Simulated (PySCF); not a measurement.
Gas-phase reaction: 2 NH2 + C2H2 (acetylene) = 2 CH2NH

Method: PySCF energies plus ideal-gas RRHO corrections (1 bar). † marks an energy on the PBE0/def2-TZVP geometry and frequencies; other levels use their own. CCSD(T) freezes the core. 6-31G* has spherical d functions here. Open shells (unrestricted): NH2 (multiplicity 2); the rest are closed-shell singlets. B3LYP is the form with VWN-RPA correlation. CH2NH: computed as isolated molecules; such fragments, hydroxides, amides, oligomers or adducts are transient or little studied in the gas. CCSD(T) isn't extrapolated to the basis-set limit; its ΔH°(298 K) is -436.2 kJ in def2-SVP and -416.6 kJ in def2-TZVPP. The harmonic model lacks anharmonicity and excited electronic states, which grow with temperature; levels with a mode under 35 cm⁻¹ are left out.

```json
[
 {"level": "B3LYP/6-31G*", "ΔE electronic, kJ": "-484", "ΔH°(298 K), kJ": "-453", "ΔS°(298 K), J/K": "-137", "ΔG°(600 K), kJ": "-367"},
 {"level": "B3LYP/def2-TZVP†", "ΔE electronic, kJ": "-446", "ΔH°(298 K), kJ": "-417", "ΔS°(298 K), J/K": "-136", "ΔG°(600 K), kJ": "-332"},
 {"level": "CCSD(T)/def2-SVP†", "ΔE electronic, kJ": "-466", "ΔH°(298 K), kJ": "-436", "ΔS°(298 K), J/K": "-136", "ΔG°(600 K), kJ": "-351"},
 {"level": "CCSD(T)/def2-TZVPP†", "ΔE electronic, kJ": "-446", "ΔH°(298 K), kJ": "-417", "ΔS°(298 K), J/K": "-136", "ΔG°(600 K), kJ": "-332"},
 {"level": "HF/6-31G*", "ΔE electronic, kJ": "-327", "ΔH°(298 K), kJ": "-294", "ΔS°(298 K), J/K": "-134", "ΔG°(600 K), kJ": "-210"},
 {"level": "M06-2X/def2-TZVP†", "ΔE electronic, kJ": "-464", "ΔH°(298 K), kJ": "-434", "ΔS°(298 K), J/K": "-136", "ΔG°(600 K), kJ": "-349"},
 {"level": "PBE/def2-TZVP†", "ΔE electronic, kJ": "-478", "ΔH°(298 K), kJ": "-449", "ΔS°(298 K), J/K": "-136", "ΔG°(600 K), kJ": "-364"},
 {"level": "PBE0/def2-QZVP†", "ΔE electronic, kJ": "-452", "ΔH°(298 K), kJ": "-422", "ΔS°(298 K), J/K": "-136", "ΔG°(600 K), kJ": "-337"},
 {"level": "r2SCAN/def2-TZVP†", "ΔE electronic, kJ": "-438", "ΔH°(298 K), kJ": "-408", "ΔS°(298 K), J/K": "-136", "ΔG°(600 K), kJ": "-323"},
 {"level": "LDA/def2-TZVP†", "ΔE electronic, kJ": "-566", "ΔH°(298 K), kJ": "-536", "ΔS°(298 K), J/K": "-136", "ΔG°(600 K), kJ": "-451"}
]
```
ΔH° is lowest at LDA/def2-TZVP† and highest at HF/6-31G*. No reference value is set beside these.
